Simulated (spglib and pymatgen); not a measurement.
**KRb₂RuF₆: a form to analyse**

```cif
data_F24K4Rb8Ru4
_chemical_formula_sum 'K4 Rb8 Ru4 F24'
_space_group_name_H-M_alt 'Fm-3m'
_space_group_IT_number 225
_space_group_name_Hall '-F 4 2 3'
_cell_length_a 9.11532
_cell_length_b 9.11532
_cell_length_c 9.11532
_cell_angle_alpha 90.000
_cell_angle_beta 90.000
_cell_angle_gamma 90.000
loop_
_atom_site_label
_atom_site_type_symbol
_atom_site_symmetry_multiplicity
_atom_site_Wyckoff_symbol
_atom_site_fract_x
_atom_site_fract_y
_atom_site_fract_z
_atom_site_occupancy
K1 K 4 b 0.50000 0.50000 0.50000 1
Rb1 Rb 8 c 0.25000 0.25000 0.25000 1
Ru1 Ru 4 a 0.00000 0.00000 0.00000 1
F1 F 24 e 0.00000 0.00000 0.22236 1
```

Task: Treat the ions as point charges K +1, Rb +1, Ru +3, F -1: what are the Madelung potentials and the lattice sum per formula unit?

Result: Ewald energy -90.74 eV per KRb2RuF6 (-8755 kJ/mol). Potentials: K (4b) -11.23 V, Rb (8c) -8.45 V, Ru (4a) -28.88 V, F (24e) 11.12 V (zero of potential: the cell average). This is the point-charge term alone, without repulsion, polarisation or covalency.

The structure is the DFT-relaxed one (GGA, GGA+U or r2SCAN) of Materials Project entry mp-1113753. Worked out with spglib and pymatgen to 0.01 Å.
